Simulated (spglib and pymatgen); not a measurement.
Simulated powder pattern, Cu Kα1, λ = 1.54056 Å (kinematic, ideal powder, no thermal factors, no anomalous dispersion; the 14 strongest lines at most, above 1 %, up to 2θ = 90°):

| 2θ (°) | I/Imax (%) |
|---|---|
| 27.44 | 58 |
| 28.65 | 67 |
| 28.68 | 100 |
| 30.65 | 51 |
| 33.23 | 16 |
| 43.60 | 15 |
| 47.68 | 41 |
| 47.73 | 81 |
| 52.02 | 36 |
| 56.58 | 13 |
| 56.62 | 54 |
| 56.64 | 14 |
| 88.94 | 13 |
| 88.97 | 13 |

Question: Which structure gives this pattern?
(A) ZnS, P3m1 (No. 156), a = b = 3.8051 Å, c = 24.9159 Å, α = β = 90.00°, γ = 120.00°
(B) ZnS, P3m1 (No. 156), a = b = 3.8063 Å, c = 24.9110 Å, α = β = 90.00°, γ = 120.00°
(C) ZnS, F-43m (No. 216), a = b = c = 5.3874 Å, α = β = γ = 90.00°
(D) ZnS, P6₃mc (No. 186), a = b = 3.8080 Å, c = 18.6787 Å, α = β = 90.00°, γ = 120.00°

Answer: D, ZnS, P6₃mc (No. 186), a = b = 3.8080 Å, c = 18.6787 Å, α = β = 90.00°, γ = 120.00°

Other candidates: ZnS, DFT-relaxed, Materials Project mp-10695; ZnS, DFT-relaxed, Materials Project mp-556005; ZnS, DFT-relaxed, Materials Project mp-556395.

Structure: Materials Project mp-9946, relaxed with DFT. (spglib and pymatgen; tolerance 0.01 Å.)
